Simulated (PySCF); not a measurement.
Gas-phase reaction: GaF + 2 ClF ⇌ GaCl2 + 3 F

Energies from PySCF, thermal terms from the rigid-rotor harmonic-oscillator model, ideal gas at 1 bar. † marks an energy on the PBE0/def2-TZVP geometry and frequencies. CCSD(T) freezes the core. Open shells (unrestricted): GaCl2 (multiplicity 2), F (multiplicity 2, electronic degeneracy 6); the rest are closed-shell singlets. Spin-orbit splitting is ignored; it lowers the true energy and changes the entropy of F. Ga: all electrons, no relativistic terms. GaCl2: computed as isolated molecules; such fragments, hydroxides, amides, oligomers or adducts are transient or little studied in the gas. CCSD(T) isn't extrapolated to the basis-set limit; its ΔH°(298 K) is 303.9 kJ in def2-SVP and 379.6 kJ in def2-TZVPP. The harmonic model lacks anharmonicity and excited electronic states, which grow with temperature; levels with a mode under 35 cm⁻¹ are left out. Soft modes under 120 cm⁻¹ make the harmonic entropy rough for GaCl2.

ΔH° and ΔS° at 298 K: CCSD(T)/def2-SVP† 304 kJ, 121 J/K; PBE/def2-TZVP† 503 kJ, 121 J/K; PBE0/def2-QZVP† 398 kJ, 121 J/K; r2SCAN/def2-TZVP† 390 kJ, 121 J/K; ωB97M-V/def2-TZVP† 428 kJ, 121 J/K.

### Question
With the heat capacities included, give log10 K (1 bar) at 500, 1400, 1600, 2000, 2500 K from CCSD(T)/def2-SVP†, PBE/def2-TZVP†, PBE0/def2-QZVP†, r2SCAN/def2-TZVP†, ωB97M-V/def2-TZVP†.

### Answer
```json
[
 {"T (K)": "500", "CCSD(T)/def2-SVP†": "-25.3", "PBE/def2-TZVP†": "-46.2", "PBE0/def2-QZVP†": "-35.2", "r2SCAN/def2-TZVP†": "-34.3", "ωB97M-V/def2-TZVP†": "-38.3"},
 {"T (K)": "1400", "CCSD(T)/def2-SVP†": "-4.4", "PBE/def2-TZVP†": "-11.9", "PBE0/def2-QZVP†": "-8.0", "r2SCAN/def2-TZVP†": "-7.7", "ωB97M-V/def2-TZVP†": "-9.1"},
 {"T (K)": "1600", "CCSD(T)/def2-SVP†": "-3.0", "PBE/def2-TZVP†": "-9.5", "PBE0/def2-QZVP†": "-6.0", "r2SCAN/def2-TZVP†": "-5.8", "ωB97M-V/def2-TZVP†": "-7.0"},
 {"T (K)": "2000", "CCSD(T)/def2-SVP†": "-0.9", "PBE/def2-TZVP†": "-6.1", "PBE0/def2-QZVP†": "-3.3", "r2SCAN/def2-TZVP†": "-3.1", "ωB97M-V/def2-TZVP†": "-4.1"},
 {"T (K)": "2500", "CCSD(T)/def2-SVP†": "0.8", "PBE/def2-TZVP†": "-3.3", "PBE0/def2-QZVP†": "-1.2", "r2SCAN/def2-TZVP†": "-1.0", "ωB97M-V/def2-TZVP†": "-1.8"}
]
```
